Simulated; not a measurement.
def2 core potentials replace the inner electrons of Sn.

B3LYP has the VWN-RPA correlation part, as in Gaussian. 

# adamantane-like cage (HSn)3(trifluoromethylSn)O6 (charge 0, multiplicity 1)

The numbers are results of B3LYP-D3(BJ)/def2-SVP, not measurements.

The HOMO comes out as -8.06 eV, the dipole moment is 2.04 D and the LUMO is -2.46 eV. The HOMO–LUMO gap comes out as 5.60 eV. The total energy comes out as -1647.8190 Ha and the cost is around 110 core-seconds (rough).

```xyz
17

Sn     0.6955     0.6958     0.6951
Sn     0.7143    -1.7085    -1.7215
Sn    -1.7226     0.7142    -1.7078
Sn    -1.7079    -1.7218     0.7159
O      1.7392    -0.4956    -0.5084
O     -0.5084     1.7393    -0.4961
O     -0.4953    -0.5075     1.7398
O     -2.7255    -0.5024    -0.4884
O     -0.4896    -2.7253    -0.5011
O     -0.5031    -0.4903    -2.7248
H      1.6928    -2.6842    -2.7084
H     -2.7099     1.6926    -2.6833
H     -2.6831    -2.7084     1.6953
C      1.9712     1.9709     1.9690
F      2.7430     2.7665     1.2191
F      2.7673     1.2216     2.7409
F      1.2221     2.7431     2.7648
```
Charge 0, spin multiplicity 1.
